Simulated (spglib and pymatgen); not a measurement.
# Ba2GdNbO6 in Fm-3m

Space group Fm-3m (No. 225); a = b = c = 8.6050 Å, α = β = γ = 90.00°

| atom | site | symmetry | x | y | z |
|---|---|---|---|---|---|
| Ba | 8c | -43m | 0.2500 | 0.2500 | 0.2500 |
| Gd | 4b | m-3m | 0.5000 | 0.5000 | 0.5000 |
| Nb | 4a | m-3m | 0.0000 | 0.0000 | 0.0000 |
| O | 24e | 4m.m | 0.0000 | 0.0000 | 0.2353 |

Q: Generate every atomic position in the conventional cell.

A: 40 atoms, in fractional coordinates:

```csv
atom,x,y,z
Ba,0.2500,0.2500,0.2500
Ba,0.2500,0.2500,0.7500
Ba,0.2500,0.7500,0.2500
Ba,0.2500,0.7500,0.7500
Ba,0.7500,0.2500,0.2500
Ba,0.7500,0.2500,0.7500
Ba,0.7500,0.7500,0.2500
Ba,0.7500,0.7500,0.7500
Gd,0.0000,0.0000,0.5000
Gd,0.0000,0.5000,0.0000
Gd,0.5000,0.0000,0.0000
Gd,0.5000,0.5000,0.5000
Nb,0.0000,0.0000,0.0000
Nb,0.0000,0.5000,0.5000
Nb,0.5000,0.0000,0.5000
Nb,0.5000,0.5000,0.0000
O,0.0000,0.0000,0.2353
O,0.0000,0.0000,0.7647
O,0.0000,0.2353,0.0000
O,0.0000,0.2647,0.5000
O,0.0000,0.5000,0.2647
O,0.0000,0.5000,0.7353
O,0.0000,0.7353,0.5000
O,0.0000,0.7647,0.0000
O,0.2353,0.0000,0.0000
O,0.2353,0.5000,0.5000
O,0.2647,0.0000,0.5000
O,0.2647,0.5000,0.0000
O,0.5000,0.0000,0.2647
O,0.5000,0.0000,0.7353
O,0.5000,0.2353,0.5000
O,0.5000,0.2647,0.0000
O,0.5000,0.5000,0.2353
O,0.5000,0.5000,0.7647
O,0.5000,0.7353,0.0000
O,0.5000,0.7647,0.5000
O,0.7353,0.0000,0.5000
O,0.7353,0.5000,0.0000
O,0.7647,0.0000,0.0000
O,0.7647,0.5000,0.5000
```

Coordinates from mp-19996 of the Materials Project (computed, not measured). Worked out with spglib and pymatgen to 0.01 Å.
